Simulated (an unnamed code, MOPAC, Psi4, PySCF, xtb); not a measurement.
Two geometries of SMILES [SiH](Cl)(B(O)O)Cl (H₃BCl₂O₂Si), relaxed at B3LYP-D3(BJ)/def2-SVP with one dihedral held; other torsions can differ between them too.

Structure A

```
9

Si     1.2016    -0.1936     0.3846
Cl     1.8774     1.5473     1.3015
Cl     2.1570    -0.3936    -1.4673
B     -0.7625    -0.0780    -0.0945
O     -1.2780     1.1078    -0.5363
O     -1.4404    -1.2549    -0.1026
H      1.6435    -1.3352     1.2242
H     -1.6726     1.1221    -1.4167
H     -2.3578    -1.1820    -0.4079
```

Structure B

```
9

Si    -1.2074    -0.2858     0.2015
Cl    -1.7294     1.3369     1.4154
Cl    -2.1830    -0.0932    -1.6277
B      0.7971    -0.1545    -0.0695
O      1.3280     0.9121    -0.7498
O      1.5586    -1.1579     0.4281
H     -1.7403    -1.5064     0.8576
H      1.7113     1.6393    -0.2478
H      2.5042    -1.0354     0.2461
```

**Question.** Which is lower in energy at the level the unnamed code with CCSD(T) on RHF/cc-pVDZ, frozen core // B3LYP-D3(BJ)/def2-SVP, and by how much?

**Answer.** A is lower, by 1.57 kcal/mol (dihedral Si1–B4–O5–H8: 120° in A, 100° in B).

E(B) − E(A) in kcal/mol at the other levels, on the same two geometries: B3LYP/def2-TZVP // B3LYP-D3(BJ)/def2-SVP (Psi4) 1.26; B3LYP-D3(BJ)/def2-TZVP // B3LYP-D3(BJ)/def2-SVP (Psi4) 1.27; PBE/def2-TZVP // B3LYP-D3(BJ)/def2-SVP (Psi4) 1.31; PBE-D3(BJ)/def2-TZVP // B3LYP-D3(BJ)/def2-SVP (Psi4) 1.31; M06-2X/def2-TZVP // B3LYP-D3(BJ)/def2-SVP (Psi4) 1.29; RHF/cc-pVDZ // B3LYP-D3(BJ)/def2-SVP (unnamed code) 1.32; MP2 on RHF/cc-pVDZ, frozen core // B3LYP-D3(BJ)/def2-SVP (unnamed code) 1.56; CCSD on RHF/cc-pVDZ, frozen core // B3LYP-D3(BJ)/def2-SVP (unnamed code) 1.55; PM7, restricted, heats of formation // B3LYP-D3(BJ)/def2-SVP (MOPAC) 1.31; AM1, restricted, heats of formation // B3LYP-D3(BJ)/def2-SVP (MOPAC) 2.99; GFN1-xTB // B3LYP-D3(BJ)/def2-SVP (xtb) 2.44; restricted B3LYP/6-31G*, spherical d, density fitting // B3LYP-D3(BJ)/def2-SVP (PySCF) 1.33; restricted M06-2X/6-31G*, spherical d, density fitting // B3LYP-D3(BJ)/def2-SVP (PySCF) 1.33; restricted B3LYP/6-311+G**, spherical d, density fitting // B3LYP-D3(BJ)/def2-SVP (PySCF) 1.16; restricted B3LYP/LANL2DZ, with its core potentials past Ne // B3LYP-D3(BJ)/def2-SVP (PySCF) 0.70.
